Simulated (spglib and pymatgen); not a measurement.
An unreduced description of a crystal follows.

```
RbTe
1.0
    7.10494     3.31876     9.14110
    2.18779    -3.23817    -5.47628
    3.92939    10.86136     3.41246
Rb Te
6 6
Direct
  0.88264   0.68620   0.85985
  0.23033   0.21655   0.54251
  0.91299   0.53389   0.17719
  0.57802   0.03389   0.51216
  0.54767   0.85123   0.85985
  0.23033   0.38158   0.20754
  0.89700   0.65858   0.52652
  0.89700   0.07586   0.52652
  0.23033   0.82609   0.85985
  0.56367   0.99191   0.19318
  0.56367   0.40919   0.19318
  0.23033   0.24169   0.85985
```

**Question.** Find the space group, the conventional cell and the occupied Wyckoff positions.

**Answer.** Hexagonal, point group -6m2, Pearson symbol hP12; the primitive cell holds 12 atoms. Sites, in one of the equivalent choices of origin:

Space group P-62m (No. 189); a = b = 9.990 Å, c = 6.728 Å, α = β = 90.00°, γ = 120.00°

| atom | site | symmetry | x | y | z |
|---|---|---|---|---|---|
| Rb | 3f | m2m | 0.0000 | 0.6523 | 0.0000 |
| Rb | 3g | m2m | 0.6827 | 0.6827 | 0.5000 |
| Te | 2e | 3.m | 0.0000 | 0.0000 | 0.2078 |
| Te | 4h | 3.. | 0.3333 | 0.6667 | 0.2914 |

Coordinates from mp-9064 of the Materials Project (computed, not measured). Analysis: spglib and pymatgen, 0.01 Å.
